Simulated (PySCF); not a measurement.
Gas-phase reaction: Sn(OH)₂ → SnO + O + H₂

Method: PySCF energies plus ideal-gas RRHO corrections (1 bar). † marks an energy on the PBE0/def2-TZVP geometry and frequencies; other levels use their own. Open shells (unrestricted): O (multiplicity 3); the rest are closed-shell singlets. Spin-orbit splitting is ignored; it lowers the true energy and changes the entropy of O. B3LYP is the form with VWN-RPA correlation. Sn: scalar-relativistic def2 core potential, no spin-orbit coupling. Sn(OH)₂: computed as isolated molecules; such fragments, hydroxides, amides, oligomers or adducts are transient or little studied in the gas.

M06-2X/def2-TZVP† gives ΔH°(298 K) = 693 kJ.

### Question
What do PBE0/def2-TZVP, HF/def2-TZVP†, B3LYP/def2-TZVP† give?

### Answer
PBE0/def2-TZVP: 661 kJ; HF/def2-TZVP†: 486 kJ; B3LYP/def2-TZVP†: 638 kJ. For scale, ΔH°(298 K) is 693 kJ at this level, 672 kJ at ωB97M-V/def2-TZVP†, and runs from 486 to 1001 kJ over the 18 levels computed.
